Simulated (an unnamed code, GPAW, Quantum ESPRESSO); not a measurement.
# The valence band of BH5CN2 as photoemission sees it, part 3 of 8

Aim: the valence spectrum of BH5CN2 from He I to hard X-rays, and which orbitals make each feature.

unnamed code, Quantum ESPRESSO 7.5 and GPAW 26.7.0; DFT, PBE, plane-wave PAW, default files, scalar-relativistic (the session's first sound run).

So far. Step 2 (Self-consistent run, DOS and bands): At this level the gap is 5.47 eV on the path. Step 3 (With PBEsol): At this level the gap is 5.35 eV on the path.

## 4. Quantum ESPRESSO: self-consistent run

This step: DFT, PBE, plane waves, ultrasoft GBRV pseudopotentials, scalar-relativistic (Quantum ESPRESSO 7.5).

The main run's cell is run in Quantum ESPRESSO, with other potentials, to see which digits hang on the program.

File scf.in:

```
&control
  calculation = 'scf'
  prefix = 'pes'
  outdir = './tmp'
  pseudo_dir = './pp'
  tprnfor = .true.
  tstress = .true.
/
&system
  ibrav = 0
  nat = 36
  ntyp = 4
  ecutwfc = 40.0
  ecutrho = 200.0
  occupations = 'smearing'
  nbnd = 84
  smearing = 'fd'
  degauss = 0.00147
/
&electrons
  conv_thr = 2.2e-07
  mixing_beta = 0.5
  electron_maxstep = 120
/
ATOMIC_SPECIES
N 14.0070 n_pbe_v1.2.uspp.F.UPF
C 12.0110 c_pbe_v1.2.uspp.F.UPF
B 10.8100 b_pbe_v1.4.uspp.F.UPF
H 1.0080 h_pbe_v1.4.uspp.F.UPF
CELL_PARAMETERS angstrom
 7.979704000 0.000000000 0.000000000
 0.000000000 6.542905000 0.000000000
 0.000000000 0.000000000 7.060796000
ATOMIC_POSITIONS crystal
N 0.960579000 0.649186000 0.620812000
N 0.039421000 0.350814000 0.120812000
N 0.539421000 0.149186000 0.120812000
N 0.460579000 0.850814000 0.620812000
N 0.337767000 0.456378000 0.825384000
N 0.662233000 0.543622000 0.325384000
N 0.162233000 0.956378000 0.325384000
N 0.837767000 0.043622000 0.825384000
C 0.071631000 0.533923000 0.637170000
C 0.928369000 0.466077000 0.137170000
C 0.428369000 0.033923000 0.137170000
C 0.571631000 0.966077000 0.637170000
B 0.221493000 0.378734000 0.656650000
B 0.778507000 0.621266000 0.156650000
B 0.278507000 0.878734000 0.156650000
B 0.721493000 0.121266000 0.656650000
H 0.302124000 0.381924000 0.511096000
H 0.697876000 0.618076000 0.011096000
H 0.197876000 0.881924000 0.011096000
H 0.802124000 0.118076000 0.511096000
H 0.167001000 0.208492000 0.687551000
H 0.832999000 0.791508000 0.187551000
H 0.332999000 0.708492000 0.187551000
H 0.667001000 0.291508000 0.687551000
H 0.275260000 0.459220000 0.952814000
H 0.724740000 0.540780000 0.452814000
H 0.224740000 0.959220000 0.452814000
H 0.775260000 0.040780000 0.952814000
H 0.441530000 0.365232000 0.843211000
H 0.558470000 0.634768000 0.343211000
H 0.058470000 0.865232000 0.343211000
H 0.941530000 0.134768000 0.843211000
H 0.377456000 0.602593000 0.793311000
H 0.622544000 0.397407000 0.293311000
H 0.122544000 0.102593000 0.293311000
H 0.877456000 0.897407000 0.793311000
K_POINTS automatic
4 4 4 0 0 0
```

Command:

```sh
$ OMP_NUM_THREADS=1 mpirun -n 4 pw.x -nk 4 -in scf.in > scf.out
```

What it wrote:

```text
Program PWSCF v.7.5 starts

     This program is part of the open-source Quantum ESPRESSO suite
     for quantum simulation of materials; please cite
         "P. Giannozzi et al., J. Phys.:Condens. Matter 21 395502 (2009);
         "P. Giannozzi et al., J. Phys.:Condens. Matter 29 465901 (2017);
         "P. Giannozzi et al., J. Chem. Phys. 152 154105 (2020);
          URL
     in publications or presentations arising from this work. More details at

     Parallel version (MPI & OpenMP), running on       4 processor cores
     Number of MPI processes:                 4
     Threads/MPI process:                     1

     MPI processes distributed on     1 nodes
     6198 MiB available memory on the printing compute node when the environment starts

     Current dimensions of program PWSCF are:
     Max number of different atomic species (ntypx) = 10
     Max number of k-points (npk) =  40000
     Max angular momentum in pseudopotentials (lmaxx) =  4
     Message from routine setup:
     using ibrav=0 with symmetry is DISCOURAGED, use correct ibrav instead

     K-points division:     npool     =       4
     Subspace diagonalization in iterative solution of the eigenvalue problem:
     a serial algorithm will be used

     G-vector sticks info
     --------------------
     sticks:   dense  smooth     PW     G-vecs:    dense   smooth      PW
     Sum        2961    2377    667               118733    85057   12771

     Using Slab Decomposition

     bravais-lattice index     =            0
     lattice parameter (alat)  =      15.0795  a.u.
     unit-cell volume          =    2487.7553 (a.u.)^3
     number of atoms/cell      =           36
     number of atomic types    =            4
     number of electrons       =        88.00
     number of Kohn-Sham states=           84
     kinetic-energy cutoff     =      40.0000  Ry
     charge density cutoff     =     200.0000  Ry
     scf convergence threshold =      2.2E-07
     mixing beta               =       0.5000
     number of iterations used =            8  plain     mixing
     Exchange-correlation=  SLA  PW   PBX  PBC
                           (   1   4   3   4   0   0   0)

     celldm(1)=  15.079455  celldm(2)=   0.000000  celldm(3)=   0.000000
     celldm(4)=   0.000000  celldm(5)=   0.000000  celldm(6)=   0.000000

     crystal axes: (cart. coord. in units of alat)
               a(1) = (   1.000000   0.000000   0.000000 )
               a(2) = (   0.000000   0.819943   0.000000 )
               a(3) = (   0.000000   0.000000   0.884844 )

     reciprocal axes: (cart. coord. in units 2 pi/alat)
               b(1) = (  1.000000  0.000000  0.000000 )
               b(2) = (  0.000000  1.219596  0.000000 )
               b(3) = (  0.000000  0.000000  1.130142 )

     PseudoPot. # 1 for N  read from file:
     ./pp/n_pbe_v1.2.uspp.F.UPF
     Pseudo is Ultrasoft + core correction, Zval =  5.0
     Generated by new atomic code, or converted to UPF format
     Using radial grid of  729 points,  4 beta functions with:
                l(1) =   0
                l(2) =   0
                l(3) =   1
                l(4) =   1
     Q(r) pseudized with  8 coefficients,  rinner =    0.900   0.900   0.900

     PseudoPot. # 2 for C  read from file:
     ./pp/c_pbe_v1.2.uspp.F.UPF
     Pseudo is Ultrasoft + core correction, Zval =  4.0
     Generated by new atomic code, or converted to UPF format
     Using radial grid of  721 points,  4 beta functions with:
                l(1) =   0
                l(2) =   0
                l(3) =   1
                l(4) =   1
     Q(r) pseudized with  8 coefficients,  rinner =    1.100   1.100   1.100

     PseudoPot. # 3 for B  read from file:
     ./pp/b_pbe_v1.4.uspp.F.UPF
     Pseudo is Ultrasoft + core correction, Zval =  3.0
     Generated by new atomic code, or converted to UPF format
     Using radial grid of  781 points,  4 beta functions with:
                l(1) =   0
                l(2) =   0
                l(3) =   1
                l(4) =   1
     Q(r) pseudized with  8 coefficients,  rinner =    1.100   1.100   1.100

     PseudoPot. # 4 for H  read from file:
     ./pp/h_pbe_v1.4.uspp.F.UPF
     Pseudo is Ultrasoft, Zval =  1.0
     Generated by new atomic code, or converted to UPF format
     Using radial grid of  615 points,  2 beta functions with:
                l(1) =   0
                l(2) =   0
     Q(r) pseudized with  8 coefficients,  rinner =    0.700

     atomic species   valence    mass     pseudopotential
     N                 5.00    14.00700     N ( 1.00)
     C                 4.00    12.01100     C ( 1.00)
     B                 3.00    10.81000     B ( 1.00)
     H                 1.00     1.00800     H ( 1.00)

      4 Sym. Ops. (no inversion) found ( 3 have fractional translation)

   Cartesian axes

     site n.     atom                  positions (alat units)
         1        N      tau(   1) = (   0.9605790   0.5322957   0.5493220  )
         2        N      tau(   2) = (   0.0394210   0.2876476   0.1068998  )
         3        N      tau(   3) = (   0.5394210   0.1223241   0.1068998  )
         4        N      tau(   4) = (   0.4605790   0.6976193   0.5493220  )
         5        N      tau(   5) = (   0.3377670   0.3742041   0.7303364  )
         6        N      tau(   6) = (   0.6622330   0.4457392   0.2879142  )
         7        N      tau(   7) = (   0.1622330   0.7841758   0.2879142  )
         8        N      tau(   8) = (   0.8377670   0.0357676   0.7303364  )
         9        C      tau(   9) = (   0.0716310   0.4377866   0.5637963  )
        10        C      tau(  10) = (   0.9283690   0.3821567   0.1213741  )
        11        C      tau(  11) = (   0.4283690   0.0278149   0.1213741  )
        12        C      tau(  12) = (   0.5716310   0.7921284   0.5637963  )
        13        B      tau(  13) = (   0.2214930   0.3105404   0.5810330  )
        14        B      tau(  14) = (   0.7785070   0.5094029   0.1386109  )
        15        B      tau(  15) = (   0.2785070   0.7205121   0.1386109  )
        16        B      tau(  16) = (   0.7214930   0.0994312   0.5810330  )
        17        H      tau(  17) = (   0.3021240   0.3131560   0.4522404  )
        18        H      tau(  18) = (   0.6978760   0.5067873   0.0098182  )
        19        H      tau(  19) = (   0.1978760   0.7231277   0.0098182  )
        20        H      tau(  20) = (   0.8021240   0.0968156   0.4522404  )
        21        H      tau(  21) = (   0.1670010   0.1709516   0.6083756  )
        22        H      tau(  22) = (   0.8329990   0.6489917   0.1659534  )
[...]
6.9938   7.0924   7.2402   7.2618   7.5680   7.6376   7.7108   7.8640
     8.2391   8.2762   8.5418   8.7307   8.9374   9.0172   9.1648   9.4261
     9.6000   9.8350   9.9962  10.2945  10.4234  10.5575  10.7256  10.9170
    11.1155  11.1763  11.5486  11.5857

          k = 0.0000 0.0000 0.2825 ( 10623 PWs)   bands (ev):

   -18.2543 -18.1885 -18.1741 -18.1730 -17.2357 -17.1982 -17.1940 -17.1819
    -9.4207  -9.3452  -9.2513  -9.1968  -8.2167  -8.1228  -8.0991  -8.0965
    -8.0873  -7.9768  -7.9464  -7.8225  -5.8482  -5.8099  -5.7170  -5.6567
    -4.6653  -4.2837  -4.2432  -4.1559  -3.9735  -3.8857  -3.6917  -3.5765
    -3.4992  -3.4062  -3.3308  -3.3225  -3.1162  -2.8037  -2.8024  -2.7134
    -2.4071  -2.0615  -1.9479  -1.8774   3.7692   4.0091   4.2393   4.3604
[...]
10.8530  11.2783  11.3971  11.7288

          k = 0.0000 0.0000-0.5651 ( 10634 PWs)   bands (ev):

[...]
10.8067  10.8067  11.6296  11.6296

          k = 0.0000 0.3049 0.0000 ( 10629 PWs)   bands (ev):

[...]
11.1484  11.2797  11.5290  11.5777

          k = 0.0000 0.3049 0.2825 ( 10635 PWs)   bands (ev):

[...]
11.0620  11.1607  11.5405  11.5613

          k = 0.0000 0.3049-0.5651 ( 10628 PWs)   bands (ev):

[...]
11.2752  11.2752  11.5327  11.5327

          k = 0.0000-0.6098 0.0000 ( 10636 PWs)   bands (ev):

[...]
11.1869  11.1869  11.6217  11.6219

          k = 0.0000-0.6098 0.2825 ( 10608 PWs)   bands (ev):

[...]
11.1548  11.1548  11.5023  11.5023

          k = 0.0000-0.6098-0.5651 ( 10584 PWs)   bands (ev):

[...]
11.0005  11.0005  11.6478  11.6478

          k = 0.2500 0.0000 0.0000 ( 10626 PWs)   bands (ev):

[...]
11.2570  11.3132  11.3381  11.3743

          k = 0.2500 0.0000 0.2825 ( 10635 PWs)   bands (ev):

[...]
10.9759  11.3517  11.4413  11.5247

          k = 0.2500 0.0000-0.5651 ( 10618 PWs)   bands (ev):

[...]
10.9392  10.9392  11.4894  11.4894

          k = 0.2500 0.3049 0.0000 ( 10647 PWs)   bands (ev):

[...]
11.0512  11.2628  11.4015  11.5593

          k = 0.2500 0.3049 0.2825 ( 10634 PWs)   bands (ev):

[...]
11.0166  11.1999  11.4562  11.5805

          k = 0.2500 0.3049-0.5651 ( 10616 PWs)   bands (ev):

[...]
11.2252  11.2252  11.5274  11.5274

          k = 0.2500-0.6098 0.0000 ( 10620 PWs)   bands (ev):

[...]
11.4066  11.4066  11.6341  11.6341

          k = 0.2500-0.6098 0.2825 ( 10616 PWs)   bands (ev):

[...]
k = 0.2500-0.6098-0.5651 ( 10600 PWs)   bands (ev):

[...]
k =-0.5000 0.0000 0.0000 ( 10646 PWs)   bands (ev):

[...]
k =-0.5000 0.0000 0.2825 ( 10646 PWs)   bands (ev):

[...]
11.2363  11.2363  11.4880  11.4880

          k =-0.5000 0.0000-0.5651 ( 10600 PWs)   bands (ev):

[...]
11.1743  11.1743  11.1743  11.1743

          k =-0.5000 0.3049 0.0000 ( 10636 PWs)   bands (ev):

[...]
11.1735  11.1735  11.3500  11.3500

          k =-0.5000 0.3049 0.2825 ( 10616 PWs)   bands (ev):

[...]
10.9201  11.3734  11.4214  11.6977

          k =-0.5000 0.3049-0.5651 ( 10628 PWs)   bands (ev):

[...]
10.9781  10.9781  11.2458  11.2458

          k =-0.5000-0.6098 0.0000 ( 10648 PWs)   bands (ev):

[...]
11.4783  11.4784  11.6576  11.6576

          k =-0.5000-0.6098 0.2825 ( 10632 PWs)   bands (ev):

[...]
11.1723  11.2376  11.3634  11.6692

          k =-0.5000-0.6098-0.5651 ( 10648 PWs)   bands (ev):

[...]
-7.9975  -7.9975  -7.8571  -7.8571  -5.8337  -5.8337  -5.6847  -5.6847
    -4.3843  -4.3843  -4.1898  -4.1898  -3.8049  -3.8049  -3.7883  -3.7883
    -3.5416  -3.5416  -3.3544  -3.3544  -2.8924  -2.8924  -2.7284  -2.7284
    -2.1206  -2.1206  -1.9979  -1.9979   4.0695   4.0695   4.1248   4.1248
     4.6199   4.6199   4.6351   4.6351   6.0926   6.0926   6.5312   6.5312
     6.7765   6.7765   6.7928   6.7928   7.7085   7.7085   8.0723   8.0723
     8.5242   8.5242   8.8785   8.8785   9.1982   9.1982   9.4521   9.4521
    10.0892  10.0892  10.1408  10.1408  10.4993  10.4993  10.7139  10.7139
    10.8422  10.8422  11.3892  11.3892

     the Fermi energy is     0.5302 ev

!    total energy              =    -256.51794645 Ry
     estimated scf accuracy    <       0.00000001 Ry
     smearing contrib. (-TS)   =       0.00000000 Ry
     internal energy E=F+TS    =    -256.51794645 Ry

     The total energy is F=E-TS. E is the sum of the following terms:
     one-electron contribution =    -168.07294855 Ry
     hartree contribution      =     109.95828714 Ry
     xc contribution           =     -82.94262913 Ry
     ewald contribution        =    -115.46065590 Ry

     convergence has been achieved in   9 iterations

     Forces acting on atoms (cartesian axes, Ry/au):

     atom    1 type  1   force =    -0.00594290    0.00499273    0.00012250
     atom    2 type  1   force =     0.00594290   -0.00499273    0.00012250
     atom    3 type  1   force =     0.00594290    0.00499273    0.00012250
     atom    4 type  1   force =    -0.00594290   -0.00499273    0.00012250
     atom    5 type  1   force =    -0.00981794   -0.00497078   -0.00992442
     atom    6 type  1   force =     0.00981794    0.00497078   -0.00992442
     atom    7 type  1   force =     0.00981794   -0.00497078   -0.00992442
     atom    8 type  1   force =    -0.00981794    0.00497078   -0.00992442
     atom    9 type  2   force =     0.00414531   -0.00470002    0.00021252
     atom   10 type  2   force =    -0.00414531    0.00470002    0.00021252
     atom   11 type  2   force =    -0.00414531   -0.00470002    0.00021252
     atom   12 type  2   force =     0.00414531    0.00470002    0.00021252
     atom   13 type  3   force =    -0.00366979    0.00403622   -0.00252885
     atom   14 type  3   force =     0.00366979   -0.00403622   -0.00252885
     atom   15 type  3   force =     0.00366979    0.00403622   -0.00252885
     atom   16 type  3   force =    -0.00366979   -0.00403622   -0.00252885
[...]
atom   29 type  4   force =     0.00700500   -0.00419297    0.00069617
     atom   30 type  4   force =    -0.00700500    0.00419297    0.00069617
     atom   31 type  4   force =    -0.00700500   -0.00419297    0.00069617
     atom   32 type  4   force =     0.00700500    0.00419297    0.00069617
     atom   33 type  4   force =     0.00783073    0.00881087   -0.00014107
     atom   34 type  4   force =    -0.00783073   -0.00881087   -0.00014107
     atom   35 type  4   force =    -0.00783073    0.00881087   -0.00014107
     atom   36 type  4   force =     0.00783073   -0.00881087   -0.00014107

     Total force =     0.052787     Total SCF correction =     0.000150

     Computing stress (Cartesian axis) and pressure

          total   stress  (Ry/bohr**3)                   (kbar)     P=        5.69
   0.00004610   0.00000000   0.00000000            6.78        0.00        0.00
   0.00000000   0.00003084   0.00000000            0.00        4.54        0.00
   0.00000000   0.00000000   0.00003910            0.00        0.00        5.75

     XML data file, charge density, pseudopotentials, collected wavefunctions

     Called by init_run:

     Called by electrons:

     Called by c_bands:

     Called by *egterg:

     Called by h_psi:

     General routines

     Parallel routines

=------------------------------------------------------------------------------=
   JOB DONE.
=------------------------------------------------------------------------------=
```

Numbers from this step:

- free energy: -3490.1045 eV
- Fermi energy: 0.5302 eV
- pressure: 0.5690 GPa
- gap on the k-mesh: 5.478 eV

At this level the gap is 5.48 eV on the k-mesh of the self-consistent run, which can miss the band edges.

[end of part 3 of 8]

[Logs are printed without paths, hosts, clocks, repeated set-up lines and the standing remarks that a program may print on its own settings, such as how far it seeks lower states.]

[Hosts, paths, dates, database ids (printed as entryN), source tags and the programs' standing remarks are cut or masked in the printed files.]

[Maps of the electrostatic potential energy from the unnamed code leave out the sawtooth potential of an applied field or a dipole correction, so their vacuum need not be flat; work functions include it.]

[Peak lists hold at most the 14 tallest peaks of each spectrum; further lines can be left out.]
